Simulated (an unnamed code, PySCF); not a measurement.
Two conformers of C3H5NO (SMILES N#CCCO), B3LYP-D3(BJ)/def2-TZVP minima.
Conformer 1 (charge 0, multiplicity 1):
```xyz
10

N      2.160     1.314     0.463
C      1.477     0.427     0.201
C      0.542    -0.645    -0.120
C     -0.909    -0.204     0.137
O     -1.293     0.885    -0.674
H      0.782    -1.523     0.484
H      0.662    -0.914    -1.172
H     -1.041     0.018     1.201
H     -1.572    -1.029    -0.123
H     -0.808     1.672    -0.396
```
Conformer 2 (charge 0, multiplicity 1):
```xyz
10

N      2.2092    -1.5910     0.1661
C      1.5248    -0.6692     0.2199
C      0.6616     0.5064     0.2569
C     -0.7106     0.2495    -0.3593
O     -1.3995    -0.6550     0.4860
H      1.1582     1.3201    -0.2768
H      0.5347     0.8204     1.2953
H     -0.5917    -0.1545    -1.3694
H     -1.2407     1.2064    -0.4300
H     -2.1460    -1.0331     0.0114
```

No zero-point or thermal terms.

Codes used: unnamed code; PySCF for M06-2X, the dispersion terms.

Task: Estimate the electronic energy of conformer 2 less that of conformer 1 that PBE-D4/def2-TZVPP returns for this input.

Result: 1.7 kcal/mol
